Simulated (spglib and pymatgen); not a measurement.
**VTeO4: a form to analyse**

VTeO₄: monoclinic, a = 4.5996 Å, b = 13.6844 Å, c = 5.4864 Å, α = 90.00°, β = 90.95°, γ = 90.00°.

### Question
Compute d for (0 -1 3) and (023) and their interplanar angle.

### Answer
d(0 -1 3) = 1.812 Å, d(023) = 1.767 Å, angle between normals 22.6°; both lie in the zone [-1 0 0].

### Question
Compute d for (1 2 -2) and (011) and their interplanar angle.

### Answer
d(1 2 -2) = 2.242 Å, d(011) = 5.092 Å, angle between normals 129.0°; both lie in the zone [4 -1 1].

### Question
Compute d for (201) and (3 -2 0) and their interplanar angle.

### Answer
d(201) = 2.108 Å, d(3 -2 0) = 1.496 Å, angle between normals 25.7°; both lie in the zone [2 3 -4].

The structure is the DFT-relaxed one (GGA, GGA+U or r2SCAN) of Materials Project entry mp-559505. By spglib and pymatgen, symprec 0.01 Å.
